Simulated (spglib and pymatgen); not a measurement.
```cif
data_B16Ir16Y8
_chemical_formula_sum 'Y8 B16 Ir16'
_space_group_name_H-M_alt 'Fddd :1'
_space_group_IT_number 70
_space_group_name_Hall 'F 2 2 -1d'
_cell_length_a 5.74037
_cell_length_b 9.32424
_cell_length_c 10.93245
_cell_angle_alpha 90.000
_cell_angle_beta 90.000
_cell_angle_gamma 90.000
loop_
_atom_site_label
_atom_site_type_symbol
_atom_site_symmetry_multiplicity
_atom_site_Wyckoff_symbol
_atom_site_fract_x
_atom_site_fract_y
_atom_site_fract_z
_atom_site_occupancy
Y1 Y 8 a 0.00000 0.00000 0.00000 1
B1 B 16 f 0.00000 0.32032 0.00000 1
Ir1 Ir 16 g 0.00000 0.00000 0.37307 1
```

Q: What layers does a cut along (110) meet, and what is the surface unit cell?

A: Surface mesh 5.475 Å × 10.932 Å, angle 90.0°, area 59.85 Å². The stacking repeats (up to a lateral shift) every 2.444 Å. Layers (atoms within 0.1 Å grouped), per mesh:

| layer | height (Å) | atoms | gap to next (Å) |
|---|---|---|---|
| 1 | 0.00 | Ir4 Y2 | 0.88 |
| 2 | 0.88 | B2 | 0.69 |
| 3 | 1.57 | B2 | 0.88 |

The structure is the DFT-relaxed one (GGA, GGA+U or r2SCAN) of Materials Project entry mp-14622. By spglib and pymatgen, symprec 0.01 Å.
